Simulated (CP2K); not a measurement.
CP2K 2026.2, DFT, PBE, Gaussian and plane waves, DZVP-MOLOPT bases, GTH-PBE potentials: diamond-structure Si, atoms displaced (Si64), 64 atoms. Basis and mesh were picked for this test and aren't claimed converged.

- cell: 10.86, 10.86, 10.86 Å; 90, 90, 90°
- distance to the nearest atom: 2.25 to 2.37 Å
- task: scf
- basis: Si=DZVP-MOLOPT-SR-GTH-q4
- GLOBAL/RUN_TYPE: ENERGY_FORCE
- GLOBAL/PRINT_LEVEL: LOW
- QS/METHOD: GPW
- QS/EPS_DEFAULT: 1e-12
- MGRID/CUTOFF: 280 Ry
- MGRID/REL_CUTOFF: 50 Ry
- SCF/SCF_GUESS: ATOMIC
- SCF/EPS_SCF: 1e-06
- SCF/OUTER_SCF/EPS_SCF: 1e-06
- GLOBAL/PREFERRED_DIAG_LIBRARY: ELPA (default)
- SCF/OT/ALGORITHM: STRICT (default)
- SCF/OT/N_HISTORY_VEC: 7 (default)
- MGRID/NGRIDS: 4 (default)
- basis functions: 832

It runs on a single node (Intel Xeon 6 (Granite Rapids), 96 cores on 1 socket, 2 hardware threads a core, 3 L3 cache groups, 3 NUMA nodes).

Each time is the median wall time of two to five repeats, run one at a time on the otherwise empty machine; start-up is included. Processes are pinned to neighbouring cores unless said otherwise. Build: conda-forge: MPICH, OpenMP, OpenBLAS, FFTW, ScaLAPACK, ELPA, COSMA, DBCSR on BLAS. Other compilers and libraries give other times. Scratch files lie in a memory file system.

All on 32 ranks. Base settings, kept where nothing else is said: SCF/MAX_SCF = 25, SCF/OT/MINIMIZER = DIIS, SCF/OT/PRECONDITIONER = FULL_SINGLE_INVERSE, SCF/OUTER_SCF/MAX_SCF = 12, SCF/OT/PRECOND_SOLVER = DEFAULT (default). The candidates, on 32 cores each, agree within 1.0 meV/atom in energy, 10 meV/Å in forces (largest component):
A. the base settings
B. SCF/OT/MINIMIZER = SD, SCF/OT/PRECONDITIONER = FULL_ALL
C. SCF/OT/MINIMIZER = CG, SCF/OT/PRECONDITIONER = FULL_ALL
D. SCF/MAX_SCF = 300, SCF/OUTER_SCF/MAX_SCF = 1
E. SCF/OT/PRECONDITIONER = FULL_SINGLE
F. SCF/OT/PRECONDITIONER = FULL_ALL
G. SCF/OT/PRECOND_SOLVER = INVERSE_UPDATE

Question: Which of these settings finishes first?

Answer: F (SCF/OT/PRECONDITIONER = FULL_ALL), 9.1 s. At the other end D takes 2.6× as long.

```csv
candidate,wall time,repeats,SCF steps (line-search steps included)
F,9.1 s,2 runs within 2 %,44
G,10 s,2 runs within 1 %,50
A,10 s,2 runs within 2 %,53
C,12 s,2 runs within 1 %,80
E,13 s,2 runs within 2 %,65
B,21 s,2 runs within 1 %,152
D,24 s,2 runs within 1 %,133
```

From the slowest to the fastest: Most of it follows the count of iterations, 133 against 44.
